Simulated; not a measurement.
Unnamed-code run on MgF2 (Cmm2, 6 atoms in the cell): self-consistent single point.

Level of theory: PBE, PAW files (plane waves; the unnamed code).

The change in words: lattice scaled by 0.98; kpoints.mp_grid.grid: 6 6 8 → 14 14 21. Reference geometry:
```
CELL_PARAMETERS angstrom
      4.59690     0.00000     0.00000
      0.00000     4.59690     0.00000
      0.00000     0.00000     3.03475
ATOMIC_POSITIONS crystal
  Mg 0.00000 0.00000 0.01648
  Mg 0.50000 0.50000 0.50000
  F  0.30300 0.30300 0.00000
  F  0.80300 0.19700 0.50000
  F  0.19700 0.80300 0.50000
  F  0.69700 0.69700 0.00000
```

Reference input (self-consistent single point, DFT, PBE, plane waves, PAW files): basis.ecutwfc = 30.9 Ry; kpoints.mp_grid.grid = 6 6 8; hamiltonian.xc = pbe; hamiltonian.pseudopotentials = {kind: paw} (the program's default PAW files); scf.occupations.method = fermi_dirac; scf.occupations.width = 0.0037 Ry. This run's input differs from it in these lines:

Input for the unnamed code:
```diff
@@ -3,5 +3,5 @@
   lattice:
-    - [4.59690000, 0.00000000, 0.00000000]
-    - [0.00000000, 4.59690000, 0.00000000]
-    - [0.00000000, 0.00000000, 3.03475000]
+    - [4.50496200, 0.00000000, 0.00000000]
+    - [0.00000000, 4.50496200, 0.00000000]
+    - [0.00000000, 0.00000000, 2.97405500]
   atoms:
@@ -16,3 +16,3 @@
 kpoints:
-  mp_grid: { grid: [6, 6, 8] }
+  mp_grid: { grid: [14, 14, 21] }
 hamiltonian:
```

Output (repeated stretches shortened):

```
SCF iter   1: F=—  HF=-7092.422216 eV  |F-HF|=—  |Δ(HF+E_count)|=         —  Δρ=1.10e-1  dr2=5.05e0  ethr=3.10e-3  ⟨swp⟩=6.0  Hψ=90817  notcnv=0
all-band conjugate gradients solve this SCF's bands
preconditioner: auto → Resta (q_TF=auto, 2.626 Å⁻¹)
SCF iter   2: F=—  HF=-7091.028486 eV  |F-HF|=—  |Δ(HF+E_count)|=    1.39e0  Δρ=4.96e-2  dr2=1.32e0  ethr=3.10e-3  ⟨swp⟩=3.0  Hψ=42284  notcnv=0  defer=1194
   [... lines left out ...]
SCF iter   6: F=—  HF=-7090.762738 eV  |F-HF|=—  |Δ(HF+E_count)|=   8.13e-4  Δρ=2.24e-4  dr2=1.62e-5  ethr=1.17e-6  ⟨swp⟩=2.0  Hψ=34206  notcnv=0  defer=1097
SCF iter   7: F=—  HF=-7090.762887 eV  |F-HF|=—  |Δ(HF+E_count)|=   1.49e-4  Δρ=9.71e-5  dr2=2.42e-6  ethr=3.38e-8  ⟨swp⟩=2.0  Hψ=33409  notcnv=0  defer=1094
SCF iter   8: F=—  HF=-7090.762887 eV  |F-HF|=—  |Δ(HF+E_count)|=   4.30e-7  Δρ=4.39e-5  dr2=5.19e-7  ethr=5.03e-9  ⟨swp⟩=2.0  Hψ=32765  notcnv=0  defer=1094
SCF iter   9: F=-7090.762887 eV  HF=-7090.762887 eV  |F-HF|=2.26e-8  |Δ(HF+E_count)|=   1.93e-7  Δρ=6.73e-6  dr2=1.72e-8  ethr=2.08e-10  ⟨swp⟩=9.3  Hψ=98977  notcnv=0
SCF 1 converged in 9 iterations: F = -7090.762887 eV  dr2 = 1.72e-8
Free energy (F): -7090.762887 eV
Internal energy: -7090.762887 eV  (E = F + TS)
E sigma→0 (E₀):  -7090.762887 eV
Fermi energy:    7.105905 eV
--- Forces (eV/Å), atoms counted from 1 ---
  atom   1  Mg    -0.00000000    -0.00000000    -0.62957652
  atom   2  Mg     0.00000000    -0.00000000     0.01497146
  atom   3  F     -0.11258107    -0.11258107     0.00252484
  atom   4  F     -0.13512455     0.13512455     0.30477205
  atom   5  F      0.13512455    -0.13512455     0.30477205
  atom   6  F      0.11258107     0.11258107     0.00252484
--- Stress (GPa, compression-positive) ---
       14.622805      -0.144237       0.000000
       -0.144237      14.622805       0.000000
        0.000000       0.000000      16.407322
  P = ⅓ Tr σ = 15.2176 GPa (152.176 kbar)
  The stress holds the Pulay correction. Without it, at fixed plane waves, as pw.x and ABINIT print it: P = 14.8281 GPa
```

The run converged in 9 iterations. Against the reference run the free energy rises by 42.5 meV/atom, the pressure goes from 6.85 to 15.22 GPa, the largest force goes from 0.503 to 0.630 eV/Å and the gap on the mesh goes from 7.260 to 7.700 eV.

The starting cell has typed, rounded lattice constants, without a prior relaxation at this level. Its lattice was rescaled by up to half a per cent. One atom was moved a little off its site on purpose. For this run, on top of that: lattice scaled by 0.98. With a pressure of about 15 GPa the cell is away from its equilibrium volume at this level. The unnamed code's pressure includes its estimate of the finite-basis (Pulay) stress.

Cost on one core of a shared machine: roughly 60 s.
